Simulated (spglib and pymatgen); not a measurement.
**ZrAlOs structure problem**

The cell below is in an arbitrary setting: basis, origin, orientation and order of atoms are not standard.

```xyz
12
Lattice="8.4365 0.0000 -9.1425 -8.4365 0.0000 0.0000 -8.4365 2.6774 4.5713" Properties=species:S:1:pos:R:3 pbc="T T T"
Al    -4.6201     1.9001    -3.8723
Al    -2.5062     0.6003    -0.1378
Al    -4.6201     1.9778     0.6990
Al    -6.7340     0.6003    -0.1378
Os    -0.4018     1.9200    -5.4491
Os    -8.8384     1.9579    -0.8778
Os    -0.4018     0.6003    -7.7319
Os    -4.6201     0.6003    -1.6399
Zr    -2.9165     0.6003    -6.1671
Zr     2.1128     0.6003    -6.1671
Zr     1.1111     0.6003    -3.0788
Zr    -1.9148     0.6003    -3.0788
```

### Question
Determine the space group and list the independent atoms.

### Answer
Orthorhombic, point group mm2, Pearson symbol oS24; the primitive cell holds 12 atoms. Sites, in one of the equivalent choices of origin:

Space group Amm2 (No. 38); a = 8.4365 Å, b = 5.3549 Å, c = 9.1425 Å, α = 90.00°, β = 90.00°, γ = 90.00°

| atom | site | symmetry | x | y | z |
|---|---|---|---|---|---|
| Zr | 4c | .m. | 0.2019 | 0.0000 | 0.3352 |
| Zr | 4c | .m. | 0.3207 | 0.0000 | 0.6730 |
| Al | 4c | .m. | 0.2506 | 0.0000 | 0.9947 |
| Al | 4d | m.. | 0.0000 | 0.2573 | 0.0862 |
| Os | 2a | mm2 | 0.0000 | 0.0000 | 0.8304 |
| Os | 4e | m.. | 0.5000 | 0.2465 | 0.4137 |
| Os | 2b | mm2 | 0.5000 | 0.5000 | 0.6640 |

Structure: Materials Project mp-1215317, relaxed with DFT. By spglib and pymatgen, symprec 0.01 Å.
